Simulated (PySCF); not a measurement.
Gas-phase reaction: 3 ethylsilane + SiH2Cl2 ⇌ 2 (CH3)3SiCl + 2 SiH4

Energies from PySCF, thermal terms from the rigid-rotor harmonic-oscillator model, ideal gas at 1 bar. † marks an energy on the PBE0/def2-TZVP geometry and frequencies. MP2 and CCSD(T) freeze the core. All species are closed-shell singlets. B3LYP is the form with VWN-RPA correlation. MP2 isn't extrapolated to the basis-set limit. CCSD(T) isn't extrapolated to the basis-set limit.

```json
[
 {"level": "B3LYP/def2-TZVP†", "ΔH°(298 K), kJ": "(withheld)"},
 {"level": "BLYP/def2-TZVP†", "ΔH°(298 K), kJ": "-190"},
 {"level": "CCSD(T)/def2-SVP†", "ΔH°(298 K), kJ": "(withheld)"},
 {"level": "HF/def2-TZVP†", "ΔH°(298 K), kJ": "-185"},
 {"level": "MP2/def2-TZVPP†", "ΔH°(298 K), kJ": "(withheld)"},
 {"level": "PBE/def2-TZVP†", "ΔH°(298 K), kJ": "-196"},
 {"level": "PBE0/def2-SVP†", "ΔH°(298 K), kJ": "-186"}
]
```

### Question
Some entries are withheld; supply them.

### Answer

- B3LYP/def2-TZVP†, ΔH°(298 K), kJ: -194
- CCSD(T)/def2-SVP†, ΔH°(298 K), kJ: -168
- MP2/def2-TZVPP†, ΔH°(298 K), kJ: -216
